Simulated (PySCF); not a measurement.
Gas-phase reaction: AlCl2NH2 + AlH2Cl + 2 Cl ⇌ AlHCl2 + AlCl3.NH3

Computed with PySCF and rigid-rotor harmonic-oscillator thermochemistry at 1 bar. † marks an energy on the PBE0/def2-TZVP geometry and frequencies; other levels use their own. MP2 and CCSD(T) freeze the core. Open shells (unrestricted): Cl (multiplicity 2); the rest are closed-shell singlets. Spin-orbit splitting is ignored; it lowers the true energy and changes the entropy of Cl. B3LYP is the form with VWN-RPA correlation. Adducts (AlCl3.NH3) have no counterpoise correction, and HF, PBE, BLYP, B3LYP and PBE0 lack dispersion. AlCl2NH2, AlH2Cl, AlHCl2: computed as isolated molecules; such fragments, hydroxides, amides, oligomers or adducts are transient or little studied in the gas. MP2 isn't extrapolated to the basis-set limit. CCSD(T) isn't extrapolated to the basis-set limit.

```tsv
level	ΔH°(298 K), kJ
B3LYP/def2-TZVP†	(withheld)
CCSD(T)/def2-SVP†	-743
MP2/def2-TZVPP†	-802
PBE/def2-SVP	-800
PBE/def2-TZVP†	-778
PBE0/def2-TZVP	(withheld)
ωB97M-V/def2-TZVP†	(withheld)
```

Question: What belongs in the gaps?

Answer: 
- B3LYP/def2-TZVP†, ΔH°(298 K), kJ: -735
- PBE0/def2-TZVP, ΔH°(298 K), kJ: -779
- ωB97M-V/def2-TZVP†, ΔH°(298 K), kJ: -790
